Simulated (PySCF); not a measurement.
Gas-phase reaction: 2 ethylsilane + C3H4 (cyclic) → 2 H3SiCCH + 3 CH4

Energies from PySCF, thermal terms from the rigid-rotor harmonic-oscillator model, ideal gas at 1 bar. † marks an energy on the PBE0/def2-TZVP geometry and frequencies; other levels use their own. MP2 and CCSD(T) freeze the core. 6-31G* has spherical d functions here. All species are closed-shell singlets. B3LYP is the form with VWN-RPA correlation. MP2 isn't extrapolated to the basis-set limit; its ΔH°(298 K) is 61.4 kJ in def2-SVP and 32.8 kJ in def2-TZVPP. CCSD(T) isn't extrapolated to the basis-set limit; its ΔH°(298 K) is 59.8 kJ in def2-SVP and 32.9 kJ in def2-TZVPP. The harmonic model lacks anharmonicity and excited electronic states, which grow with temperature; levels with a mode under 35 cm⁻¹ are left out. Internal rotation in ethylsilane is treated as a harmonic vibration of one conformer, which makes the entropy rough.

```json
[
 {"level": "B3LYP/6-31G*", "ΔE electronic, kJ": "72", "ΔH°(298 K), kJ": "49", "ΔS°(298 K), J/K": "256", "ΔG°(2000 K), kJ": "-446"},
 {"level": "B3LYP/def2-TZVP†", "ΔE electronic, kJ": "34", "ΔH°(298 K), kJ": "10", "ΔS°(298 K), J/K": "256", "ΔG°(2000 K), kJ": "-485"},
 {"level": "BLYP/def2-TZVP†", "ΔE electronic, kJ": "0", "ΔH°(298 K), kJ": "-24", "ΔS°(298 K), J/K": "256", "ΔG°(2000 K), kJ": "-520"},
 {"level": "CCSD(T)/def2-SVP†", "ΔE electronic, kJ": "84", "ΔH°(298 K), kJ": "60", "ΔS°(298 K), J/K": "256", "ΔG°(2000 K), kJ": "-436"},
 {"level": "HF/def2-TZVP†", "ΔE electronic, kJ": "7", "ΔH°(298 K), kJ": "-17", "ΔS°(298 K), J/K": "256", "ΔG°(2000 K), kJ": "-512"},
 {"level": "M06-2X/def2-TZVP†", "ΔE electronic, kJ": "88", "ΔH°(298 K), kJ": "64", "ΔS°(298 K), J/K": "256", "ΔG°(2000 K), kJ": "-432"},
 {"level": "MP2/def2-SVP†", "ΔE electronic, kJ": "86", "ΔH°(298 K), kJ": "61", "ΔS°(298 K), J/K": "256", "ΔG°(2000 K), kJ": "-434"},
 {"level": "MP2/def2-TZVPP†", "ΔE electronic, kJ": "57", "ΔH°(298 K), kJ": "33", "ΔS°(298 K), J/K": "256", "ΔG°(2000 K), kJ": "-463"},
 {"level": "r2SCAN/def2-TZVP†", "ΔE electronic, kJ": "88", "ΔH°(298 K), kJ": "64", "ΔS°(298 K), J/K": "256", "ΔG°(2000 K), kJ": "-431"},
 {"level": "LDA/def2-TZVP†", "ΔE electronic, kJ": "197", "ΔH°(298 K), kJ": "173", "ΔS°(298 K), J/K": "256", "ΔG°(2000 K), kJ": "-322"},
 {"level": "ωB97X-V/def2-TZVP†", "ΔE electronic, kJ": "110", "ΔH°(298 K), kJ": "86", "ΔS°(298 K), J/K": "256", "ΔG°(2000 K), kJ": "-410"}
]
```
ΔH° is lowest at BLYP/def2-TZVP† and highest at LDA/def2-TZVP†. No reference value is set beside these.
